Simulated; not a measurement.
**Input and output of a self-consistent single point for Ge (P1, 4 atoms in the cell) (unnamed code)**

Level of theory: LDA (PW92), default PAW files made with PBE (plane waves; the unnamed code).

Input:

Input for the unnamed code:
```yaml
# Ge
crystal:
  lattice:
    - [0.00000000, 2.88574000, 5.11566500]
    - [2.63049500, 0.00000000, 5.11566500]
    - [2.63049500, 2.88574000, 0.00000000]
  atoms:
    - { symbol: Ge, position: [0.80182600, 0.78066200, 0.18967600] }
    - { symbol: Ge, position: [0.21388200, 0.21340600, 0.80750200] }
    - { symbol: Ge, position: [0.27304400, 0.72039800, 0.26763300] }
    - { symbol: Ge, position: [0.71124900, 0.28553400, 0.73518900] }
kpoints:
  mp_grid:
    grid: [6, 6, 6]
hamiltonian:
  xc: lda
  pseudopotentials:
    kind: paw
scf:
  occupations:
    method: cold
    width: 0.1
output:
  forces: true
  eigenvalues: true
  stress: true
```

Log, with long lists cut:

```
WARN basis.ecutwfc = 420 eV, the default
WARN dft: RAYON_NUM_THREADS=1 ignored (pool sized by the plan → 1); use --threads N
Pseudopotentials: kind: paw
Pseudopotential: Ge, paw, valence charge 14
Crystal: 4 atoms, lattice volume = 77.665 Å³
Basis set: ecut = 420 eV, 1525 PW (Γ)
Bands: 34, of which v1, the nominal top of the filled ones, is band 28 counted from 1 (27 counted from 0)
Symmetry: 1 space group operations
Space group: P1 (ITA 1), of the structure as read, at distance tolerance 4.3e-5 Å
k-points: 112 of 216 (time reversal used)
PAW frozen core: Ge, regenerated for the run's functional, and the local potential with it
Initial density: superposition of atomic densities (neutral atoms: chi_scale 0, normalization atom), corrected by the library's trained network
Initial wavefunctions: pseudopotential atomic-orbital guess
Eigensolver: davidson
Functional: x = slater, c = lda
SCF iter   1: F=—  HF=-16861.961140 eV  |F-HF|=—  |Δ(HF+E_count)|=         —  Δρ=5.22e-3  dr2=1.08e-2  ethr=1.77e-3  ⟨swp⟩=5.6  Hψ=14307  notcnv=0  defer=3
all-band conjugate gradients solve this SCF's bands
preconditioner: auto → Kerker (q_TF=auto, 2.584 Å⁻¹)
SCF iter   2: F=—  HF=-16861.955967 eV  |F-HF|=—  |Δ(HF+E_count)|=   5.17e-3  S|Δr|=    0.00e0  Δρ=2.99e-3  dr2=4.58e-3  ethr=1.92e-5  ⟨swp⟩=2.0  Hψ=7022  notcnv=0  defer=4
SCF iter   3: F=—  HF=-16861.954551 eV  |F-HF|=—  |Δ(HF+E_count)|=   1.42e-3  S|Δr|=    0.00e0  Δρ=6.57e-4  dr2=3.37e-4  ethr=8.18e-6  ⟨swp⟩=2.0  Hψ=4198  notcnv=0  defer=4
SCF iter   4: F=—  HF=-16861.954389 eV  |F-HF|=—  |Δ(HF+E_count)|=   1.62e-4  S|Δr|=    0.00e0  Δρ=2.33e-4  dr2=2.71e-5  ethr=6.02e-7  ⟨swp⟩=2.0  Hψ=6808  notcnv=0  defer=4
SCF iter   5: F=—  HF=-16861.954382 eV  |F-HF|=—  |Δ(HF+E_count)|=   7.17e-6  S|Δr|=    0.00e0  Δρ=7.69e-5  dr2=2.06e-6  ethr=4.84e-8  ⟨swp⟩=2.0  Hψ=6813  notcnv=0  defer=4
SCF iter   6: F=—  HF=-16861.954380 eV  |F-HF|=—  |Δ(HF+E_count)|=   2.41e-6  S|Δr|=    0.00e0  Δρ=2.71e-5  dr2=3.71e-7  ethr=3.69e-9  ⟨swp⟩=2.0  Hψ=6713  notcnv=0  defer=4
SCF iter   7: F=—  HF=-16861.954380 eV  |F-HF|=—  |Δ(HF+E_count)|=   8.88e-9  S|Δr|=    0.00e0  Δρ=1.50e-5  dr2=8.67e-8  ethr=1.79e-10  ⟨swp⟩=6.9  Hψ=15929  notcnv=0
SCF iter   8: F=-16861.954380 eV  HF=-16861.954380 eV  |F-HF|=1.75e-8  |Δ(HF+E_count)|=   1.13e-7  S|Δr|=    0.00e0  Δρ=4.86e-6  dr2=1.04e-8  ethr=1.55e-10  ⟨swp⟩=4.0  Hψ=11204  notcnv=0
SCF 1 converged in 8 iterations: F = -16861.954380 eV  dr2 = 1.04e-8
SCF converged after 8 iterations
Stability not checked (fill_not_monotonic)
Free energy (F): -16861.954380 eV
Harris-Foulkes:  -16861.954380 eV  (|F-HF|=1.75e-8)
Internal energy: -16861.955193 eV  (E = F + TS)
E sigma→0 (E₀):  -16861.954651 eV
Entropy (-TS):   0.000813 eV (0.203 meV/atom)
Fermi energy:    10.171403 eV
--- Per-component energies (eV) ---
  E_band       = -502.613426
  E_kinetic    = 444.506739
  E_local      = -8797.212258  (includes V_loc(G=0)·N_el)
  E_nonlocal   = 1676.798391
  E_hartree    = 3842.003953
  E_xc         = -301.139623
  E_vxc        = -260.647407  (∫ρ·V_xc dr)
  E_paw        = -7755.507074  (= ΣΔE_a)
  E_vpaw       = -1250.059249  (= ΣTr[D̂ρ^β])
  E_aug_tail   = 0.001209  (compensation charges beyond the density's cutoff)
  E_ewald      = -5979.039836
  E_core_change = 7.633305  (= ΣΔE_core)
  E_smearing   = 0.000813  (= −TS)
  E_closure    = 0.000000  (closes the sum)
  Σ components = -16861.954380   (vs F -16861.954380, Δ=0.00e0)
--- Forces (eV/Å), atoms counted from 1 ---
  atom   1  Ge     0.36317667     0.01165843    -0.32945349
  atom   2  Ge    -0.34223611    -0.06250444     0.04916617
  atom   3  Ge     0.32231839     0.13758488     0.11534698
  atom   4  Ge    -0.34325813    -0.08673909     0.16493913
  max |Σ_I F_I| component: 1.20e-6 eV/Å
--- Stress (GPa, compression-positive) ---
       -2.660607      -0.123557       0.060434
       -0.123557      -5.326103      -0.268653
        0.060434      -0.268653      -4.618339
  P = ⅓ Tr σ = -4.2017 GPa (-42.017 kbar)
  The stress holds the Pulay correction. Without it, at fixed plane waves, as pw.x and ABINIT print it: P = -4.2320 GPa
--- Band table (eV; the first three rows and the last of 112) ---
  k-point 0: bands = ["-14.6824", "-14.6094", "-14.5916", "-14.5846", "-14.5759", "-14.5703", "-14.5538", "-14.5405", "-14.5002", "-14.4975", "-14.4750", "-14.4601", "-14.4435", "-14.4379", "-14.4311", "-14.4221", "-14.4157", "-14.4001", "-14.3641", [...]
  k-point 1: bands = ["-14.6669", "-14.6023", "-14.5938", "-14.5763", "-14.5691", "-14.5622", "-14.5572", "-14.5321", "-14.5006", "-14.4941", "-14.4807", "-14.4596", "-14.4490", "-14.4426", "-14.4321", "-14.4275", "-14.4208", "-14.4054", "-14.3674", [...]
  k-point 2: bands = ["-14.6249", "-14.5993", "-14.5853", "-14.5685", "-14.5585", "-14.5473", "-14.5331", "-14.5231", "-14.5075", "-14.4938", "-14.4842", "-14.4725", "-14.4659", "-14.4544", "-14.4425", "-14.4305", "-14.4205", "-14.4146", "-14.3929", [...]
  k-point 111: bands = ["-14.6043", "-14.5824", "-14.5730", "-14.5638", "-14.5600", "-14.5351", "-14.5318", "-14.5213", "-14.5134", "-14.4977", "-14.4923", "-14.4872", "-14.4687", "-14.4572", "-14.4465", "-14.4346", "-14.4279", "-14.4117", [...]
```

The run converged in 8 iterations.

The starting cell comes from a database of computed structures (which also holds hypothetical and non-ambient phases and stackings), without a prior relaxation at this level. Its atoms were displaced at random from the sites of space group no. 69. With a pressure of about -4 GPa the cell is away from its equilibrium volume at this level. The unnamed code's pressure includes its estimate of the finite-basis (Pulay) stress.
